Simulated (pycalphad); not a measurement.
Source of the numbers: pycalphad with the COST 507 light-alloy database (1999); pressure 1 atm. No gas phase is included, though pure Mg would boil below 1500 K. The database dates from 1999; later assessments differ in places, in temperatures and in the compounds included. Not assessed as a whole: an extrapolation from subsystems, which can miss ternary compounds. Phase fractions are per mole of atoms.

Problem. Give the equilibrium state of Mg-0.88Cr-10.44Al (at.%) at 1500 K.

Solution. liquid, fraction 0.989, with 0.10 Cr, 10.2 Al at.%; bcc, fraction 0.011, with 70.8 Cr, 29.2 Al at.%.

Problem. Give the equilibrium state of Mg-0.88Cr-10.44Al (at.%) at 800 K.

Solution. hcp, fraction 0.785, with <0.01 Cr, 6.0 Al at.%; liquid, fraction 0.187, with <0.01 Cr, 20.1 Al at.%; AL9CR4_L, fraction 0.029, with 30.8 Cr, 69.2 Al at.%.

Database names, with the compositions (at.%) that they take in these runs: AL9CR4_L: Al 69 Cr 31.
